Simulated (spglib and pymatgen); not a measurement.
```cif
data_Bi4Ho20Pd8
_chemical_formula_sum 'Ho20 Bi4 Pd8'
_space_group_name_H-M_alt 'I4/mcm'
_space_group_IT_number 140
_space_group_name_Hall '-I 4 2c'
_cell_length_a 7.75455
_cell_length_b 7.75455
_cell_length_c 13.61462
_cell_angle_alpha 90.000
_cell_angle_beta 90.000
_cell_angle_gamma 90.000
loop_
_atom_site_label
_atom_site_type_symbol
_atom_site_symmetry_multiplicity
_atom_site_Wyckoff_symbol
_atom_site_fract_x
_atom_site_fract_y
_atom_site_fract_z
_atom_site_occupancy
Ho1 Ho 4 c 0.00000 0.00000 0.00000 1
Ho2 Ho 16 l 0.34615 0.15385 0.13996 1
Bi1 Bi 4 a 0.00000 0.00000 0.25000 1
Pd1 Pd 8 h 0.13786 0.36214 0.00000 1
```

Problem. Decompose the zone-centre vibrations into irreducible representations and say which are IR or Raman active.

Solution. Point group 4/mmm, 16 atoms in the primitive cell, 48 modes. Γ = 3A1g + 3A2g + 2B1g + 3B2g + 5Eg + 2A1u + 5A2u + 3B1u + B2u + 8Eu. Acoustic: A2u + Eu. IR active: 4A2u + 7Eu. Raman active: 3A1g + 2B1g + 3B2g + 5Eg. Silent: 3A2g + 2A1u + 3B1u + B2u. (Labels as in phonopy's character tables, standard setting.)

The structure is the DFT-relaxed one (GGA, GGA+U or r2SCAN) of Materials Project entry mp-1212221. Worked out with spglib and pymatgen to 0.01 Å.
